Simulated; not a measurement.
**Where O_Cl puts its levels in the gap of CsLi2Cl3 (Immm)**

Wanted: the transition levels of a substitutional impurity in CsLi2Cl3 (Immm), from a cell of 72 host atoms with 1 Cl taken out and 1 O put in.

Main program and level: unnamed code; place-levels on PBEsol runs: charge-transition levels and formation energies with image-charge correction and potential alignment at the atomic sites.

## 1. The structure

The cell holds 72 atoms: 12 Cs, 24 Li, 35 Cl and 1 O. Cell: a = 13.503 Å, b = 11.191 Å, c = 12.249 Å, α = 90.0°, β = 90.0°, γ = 66.3°. It derives from CsLi2Cl3 (space group Immm). Nearest the centre at fractional (0.250, 0.750, 0.500): O24 at 0.00 Å, Li8 at 2.36 Å, Li12 at 2.36 Å, Cs3 at 3.41 Å, Cs25 at 3.41 Å, Cs27 at 3.41 Å, Cs1 at 3.41 Å, Cl37 at 3.79 Å.

Screening for the image-charge correction: ε∞ = (2.85, 2.89, 2.78), ε0 = (6.77, 18.28, 7.27), computed on the host (DFPT, PBEsol).

The cell's shortest repeat is 11.2 Å.

## 2. Charge states

A transition level is the Fermi level at which two charge states cost the same, so each charge needs its own total energy, at its own relaxed structure.

Each atom starts 0.05 Å or so off its site in a random direction: a symmetric start keeps its symmetry, and would miss off-centre moves and Jahn–Teller distortions. Forces are taken at one point at (¼, ¼, ¼). The cell holds 1 electron more than the neutral one, with a uniform background that keeps it neutral on the whole.

The sampling was tested on the host first: at the k-points planned (1x1x1 shifted 0.25 0.25 0.25) its energy lies 0.002 eV an atom from the dense-mesh value, under the bound of 0.02 eV set for this test; that bounds the host's error, not the defect's.

One state's input; the others differ in charge, spin, start and seed, and in occupations where the table says so.

The input, qm1.relax/input.yaml:

```yaml
crystal:
  lattice:
    - [13.50323186, 0.0, 0.0]
    - [4.50107729, 10.24634267, 0.0]
    - [0.0, 0.0, 12.24892595]
  atoms:
    - { symbol: Cs, position: [0.0, 0.0, 0.5] }
    - { symbol: Cs, position: [0.08333333, 0.25, 0.0] }
    - { symbol: Cs, position: [0.16666667, 0.5, 0.5] }
[... 1 atom line left out ...]
    - { symbol: Li, position: [0.0, 0.0, 0.80716514] }
[... 2 atom lines left out ...]
    - { symbol: Li, position: [0.25, 0.75, 0.30716514] }
[... 2 atom lines left out ...]
    - { symbol: Li, position: [0.16666667, 0.5, 0.19283486] }
    - { symbol: Li, position: [0.25, 0.75, 0.69283486] }
[... 1 atom line left out ...]
    - { symbol: Cl, position: [0.08333333, 0.75, 0.7720696] }
    - { symbol: Cl, position: [0.16666667, 0.0, 0.2720696] }
[... 2 atom lines left out ...]
    - { symbol: Cl, position: [0.08333333, 0.75, 0.2279304] }
    - { symbol: Cl, position: [0.16666667, 0.0, 0.7279304] }
[... 4 atom lines left out ...]
    - { symbol: O, position: [0.25, 0.75, 0.5] }
    - { symbol: Cs, position: [0.33333333, 0.0, 0.5] }
[... 1 atom line left out ...]
    - { symbol: Cs, position: [0.5, 0.5, 0.5] }
[... 7 atom lines left out ...]
    - { symbol: Li, position: [0.5, 0.5, 0.19283486] }
[... 1 atom line left out ...]
    - { symbol: Cl, position: [0.33333333, 0.5, 0.2720696] }
    - { symbol: Cl, position: [0.41666667, 0.75, 0.7720696] }
[... 2 atom lines left out ...]
    - { symbol: Cl, position: [0.33333333, 0.5, 0.7279304] }
    - { symbol: Cl, position: [0.41666667, 0.75, 0.2279304] }
[... 5 atom lines left out ...]
    - { symbol: Cl, position: [0.58333333, 0.75, 0.5] }
[... 23 atom lines left out ...]
    - { symbol: Cl, position: [0.91666667, 0.75, 0.5] }
  host:
    repeats: [3, 1, 1]
    atoms:
      - { symbol: Cs, position: [0.0, 0.0, 0.5] }
      - { symbol: Cs, position: [0.25, 0.25, 0.0] }
      # ... 22 more atoms of the perfect host
total_charge: -1
basis:
  ecutwfc: 420
  xc_grid: 2
hamiltonian:
  xc: pbesol
kpoints:
  mp_grid: { grid: [1, 1, 1], shift: [0.25, 0.25, 0.25] }
scf:
  occupations: { method: fixed }
  max_iter: 100
output:
  forces: true
  charged_corrections:
    epsilon: [2.85, 2.89, 2.78]
    static_epsilon: [6.77, 18.28, 7.27]
    defect_position: [0.25, 0.75, 0.5]
relax:
  f_tol: 0.02
  max_steps: 80
  random_displacement: { amplitude: 0.05, seed: 1532 }
checkpoint:
  write: "../qm1.relax.run"
  compress: false
  write_wavefunctions: true
  write_every: 100000
```

On the command line:

```
dft run input.yaml --threads 4 --pin off --max-ram 7536MiB --backend cpu --events-out ev --progress --plain --runs-dir out
```

The relaxed structure is kept and the sampling changed to a 2×2×2 shifted mesh.

The run of this state that the levels use, under PBEsol:

The input, qm1.point/input.yaml:

```yaml
crystal:
  checkpoint: "../qm1.relax.run"
  host: checkpoint
total_charge: -1
basis:
  ecutwfc: 420
  xc_grid: 2
hamiltonian:
  xc: pbesol
kpoints:
  mp_grid: { grid: [2, 2, 2], shift: [0.5, 0.5, 0.5] }
scf:
  occupations: { method: fermi_dirac, width: 0.01 }
  max_iter: 100
output:
  forces: true
  eigenvalues: true
  charged_corrections:
    epsilon: [2.85, 2.89, 2.78]
    static_epsilon: [6.77, 18.28, 7.27]
    defect_position: [0.25, 0.75, 0.5]
  eigenstates: { localisation: true }
  populations: true
  band_densities: [{ bands: [v1, v1] }, { bands: [c1, c1] }]
  write_density: true
  write_potential: true
  volumetric_format: npy
checkpoint:
  read: "../qm1.relax.run"
  write: "../qm1.point.run"
  compress: false
  write_wavefunctions: false
  write_every: 100000
```

Relaxations under PBEsol at one point at (¼, ¼, ¼); times on 4 threads of Arm Neoverse V1, shared host:

```csv
charge,moment (μB),occupations,outcome,steps,largest displacement against the far atoms (Å),time
−1,0,fixed,converged,7,0.57,2.9 min
0,1,fixed,converged,10,0.39,29 min
```

Single points under PBEsol at a 2×2×2 shifted mesh; times on 4 threads of Arm Neoverse V1, shared host:

```csv
charge,moment (μB),occupations,outcome,time
−1,0,fermi-dirac,converged,3.3 min
0,1,fermi-dirac,converged,13 min
```

Distances (Å) from O24 to the nearest atoms after relaxation with PBEsol:

```csv
charge,moment (μB),1.,2.,3.,4.,5.,6.
−1,0,Li 1.79,Li 1.79,Cs 3.02,Cs 3.02,Cs 3.02,Cs 3.02
0,1,Li 1.97,Li 1.97,Cs 3.31,Cs 3.31,Cs 3.35,Cs 3.35
```

## 3. Placing the levels, PBEsol

A charged cell interacts with its images and the background, and its potential has another zero than the host's. place-levels removes the first by a point-charge model, screened by the static dielectric constant since the ions have relaxed around the charge, and the second by comparing potentials at atoms far from the defect.

The host is a run of the defect-free crystal in the same cutoffs, grids and k-points, so that basis and sampling errors cancel in part in the differences. Its band edges come from a run of the primitive cell that searches the zone for them. The host is run in a cell of 24 atoms on a matching mesh. Chemical potentials are energies per atom of Cl (Cl2 molecule) and O (O2 molecule), run with the same functional and cutoff.

The input, levels.point.yaml:

```yaml
host:
  run: host.point.run
  levels_from: { run: edges.point.run }
states: [qm1.point.run, q0_M1.point.run]
geometry_from:
  qm1.point.run: qm1.relax.run
  q0_M1.point.run: q0_M1.relax.run
  host.point.run: host.relax.run
chemical_potentials:
  Cl:
    energy: -1060.711994
    dataset: "<sha256 of the dataset>"
  O:
    energy: -558.282649
    dataset: "<sha256 of the dataset>"
epsilon: [2.85, 2.89, 2.78]
static_epsilon: [6.77, 18.28, 7.27]
vertical:
  - { from: qm1.point.run, to: qm1.point_neutral.run }
```

On the command line:

```
dft place-levels levels.point.yaml -- --threads 4 --pin off --max-ram 7536MiB
```

Numbers of over 12 decimals in the logs are rounded to 6 here.

Log:

```text
[... repeated set-up lines and file paths are left out, and long positions are rounded to six places ...]
(0/-1) 1.619 eV above the valence edge, 3.732 eV under the conduction edge
formation energy of charge 0: +2.627 eV with the Fermi level at the valence edge
formation energy of charge -1: +4.246 eV with the Fermi level at the valence edge
vertical -1 to 0: no energy, since no alignment is typed
  the change from vertical[0].from (qm1.point.run) to vertical[0].to (qm1.point_neutral.run): by its spins about the atoms it stands at 0.249 0.750 0.500, with an rms radius of about 2.7 Å (1.5 1.5 1.6 Å across the planes of the cell's vectors); [...]
  edges by pbesol of host.levels_from (edges.point.run), its mesh sampled to repeats of 36.01 Å (the valence edge +0.044 eV and the conduction edge -0.312 eV from those of the host's own run), gap 5.351 eV; the host is sampled to repeats of 27.28 Å
  the defect's cells are sampled to repeats of 27.28 Å, like sampling
  charge 0: +0.000 eV for its dipole among its images, +0.000 omitted
  charge -1: -109717.2495 eV with its correction of +0.240 eV, at epsilon [6.77, 18.28, 7.27], aligned at sites: -0.0725 eV, mean over 41 atomic sites at or beyond 5.60 Å from the defect at [0.2500, 0.7500, 0.5000], with -0.000722 for the charge's moments and [...]
  of states[1] (q0_M1.point.run): its displacements don't fall off away from the defect: farther atoms stand 0.02 Å off the host's places. [...]
  of states[0] (qm1.point.run): its displacements don't fall off away from the defect: farther atoms stand 0.037 Å off the host's places. [...]
  of vertical[0].from (qm1.point.run): its displacements don't fall off away from the defect: farther atoms stand 0.037 Å off the host's places. [...]
  vertical[0].to (qm1.point_neutral.run): levels filled in part (TS 0.004 eV): its energy is of no whole electron's
  of vertical[0].to (qm1.point_neutral.run): its displacements don't fall off away from the defect: farther atoms stand 0.037 Å off the host's places. [...]
```

Run time: 0.28 s. Hardware: 4 threads of Arm Neoverse V1, shared host.

Levels between the charges placed, in eV above the valence top:

```csv
,gap (eV),(0/−1)
PBEsol,5.35,1.62
```

Corrections by state:

```csv
charge,moment (μB),image terms and alignment (eV),band filling (eV),ε used,"over the lowest of its charge, as the program ranks them, band filling apart (eV)"
0,1.0,0.000,-,-,0.000
−1,0.0,0.240,-,"principal values (6.77, 7.27, 18.28)",0.000
```

The charged structures listed were also run neutral, and place-levels reads from each pair, by the potential or the spins, how wide the charge is by which they differ; that can be the carrier of either run.

```csv
charge,rms radius (Å),spread where it is widest against the cell (Å),wide from (Å),reading
−1,2.7,1.54,1.77,narrow
```

The neutral runs of these pairs need not share the spin of the lowest neutral state, and very wide values only mean spread over the cell.

From the program's caveats on the states, each cut to its opening words:

- charge 0 (1 μB): its displacements don't fall off away from the defect: farther atoms stand 0.02 Å off the host's places
- charge −1: its displacements don't fall off away from the defect: farther atoms stand 0.037 Å off the host's places

Chemical potentials of the elements' reference phases, run alike. Formation energy by charge state (elemental references; gap 5.35 eV):

```csv
charge,at valence top (eV),at conduction bottom (eV),correction included (eV)
0,2.63,2.63,0.00
−1,4.25,-1.10,0.24
```

Fermi level (eV), lowest formation energy (eV) and a bar from the least value:
```
     0.00       2.63 ##############################
     0.49       2.63 ##############################
     0.97       2.63 ##############################
     1.46       2.63 ##############################
     1.94       2.30 ###########################
     2.43       1.82 #######################
     2.92       1.33 ####################
     3.41       0.84 ################
     3.89       0.35 ############
     4.38      -0.13 ########
     4.86      -0.62 ####
     5.35      -1.10
```

## 4. The same at the relaxations' own k-points

The relaxations' own energies give the levels at their sampling, for comparison.

The input, levels.relax_mesh.yaml:

```yaml
host:
  run: host.relax.run
  levels_from: { run: edges.relax.run }
states: [qm1.relax.run, q0_M1.relax.run]
chemical_potentials:
  Cl:
    energy: -1060.711994
    dataset: "<sha256 of the dataset>"
  O:
    energy: -558.282649
    dataset: "<sha256 of the dataset>"
```

On the command line:

```
dft place-levels levels.relax_mesh.yaml -- --threads 4 --pin off --max-ram 7536MiB
```

Log:

```text
(0/-1) 1.632 eV above the valence edge, 3.719 eV under the conduction edge
formation energy of charge 0: +2.612 eV with the Fermi level at the valence edge
formation energy of charge -1: +4.244 eV with the Fermi level at the valence edge
  edges by pbesol of host.levels_from (edges.relax.run), its mesh sampled to repeats of 36.01 Å (the valence edge +0.043 eV and the conduction edge -0.313 eV from those of the host's own run), gap 5.351 eV; the host is sampled to repeats of 13.64 Å
[... the lines on each state left out ...]
```

The job ended after 0.13 s (4 threads).

Levels between neighbouring charges, in eV above the valence top:

```csv
,gap (eV),(0/−1)
"one point at (¼, ¼, ¼)",5.35,1.63
a 2×2×2 shifted mesh,5.35,1.62
```

Going from one point at (¼, ¼, ¼) to a 2×2×2 shifted mesh moves the levels that carry no band-filling term by up to 0.01 eV and formation energies against the elements by up to 0.02 eV.

## 5. What a wrong or other choice does

In this try the input is made faulty on purpose, to show what that does.

Another version of the file is tried.

levels.try0.yaml is levels.point.yaml with these lines changed:

```diff
+defect_position:
+  qm1.point.run: [0.75, 0.25, 0.0]
```

On the command line:

```
dft place-levels levels.try0.yaml -- --threads 4 --pin off --max-ram 7536MiB
```

Log:

```text
Error: states: the alignment at the far atoms does not stand for every charged run (states[0] (qm1.point.run): no potential alignment: what the cell's atoms and the host's sites leave over but for strayed atoms and the sites that these left (strays included: [...]
```

Elapsed: 0.25 s, on 4 threads of Arm Neoverse V1, shared host.

The change: the charge placed away from the defect.

The command refused this file.

## 6. Results

```json
{"gap of the host": "5.35 eV (PBEsol)", "level (0/minus 1)": "1.62 eV above the valence top", "lowest of the charges placed, just above the valence top (0.02 eV)": "0", "lowest of the charges placed, just below the conduction bottom (0.02 eV)": "−1", "lowest formation energy at mid-gap of the charges run, elemental references": "1.57 eV"}
```

**Reading.** Of the charges placed (−1 and 0), the lowest changes at 1.62 eV (0/−1) above the valence top, in a gap of 5.35 eV. Charges above 0 and below −1 were not placed, so these runs say nothing of levels that involve them. States placed: 0 at 1 μB; −1 at 0 μB. Other spin states or structures, where not listed, weren't placed. O is taken at its element; compounds, which aren't counted here, bound the chemical potentials and would shift these formation energies. Going from one point at (¼, ¼, ¼) to a 2×2×2 shifted mesh moves the levels that carry no band-filling term by up to 0.01 eV and formation energies against the elements by up to 0.02 eV. What this leaves open: PBEsol makes the gap too small and tends to spread out bound carriers; where a gas molecule sets a chemical potential or the host's formation energy, its binding is uncorrected; spin–orbit coupling, which can matter with heavy atoms, is left out.

[Logs are printed without paths, hosts, clocks, repeated set-up lines and the standing remarks that a program may print on its own settings, such as how far it seeks lower states.]

[Hosts, paths, dates, database ids (printed as entryN), source tags and the programs' standing remarks are cut or masked in the printed files.]

[Where a table of states has a column of steps, it counts the stored structures, which are thinned; the runs took as many ionic steps or more.]

[A defect's name tells the site on which it was built; relaxed atoms can leave that site.]

[For some hosts the program warned that the k-mesh of the response run may be too coarse for force constants and the static dielectric constant; such warnings are not shown here.]
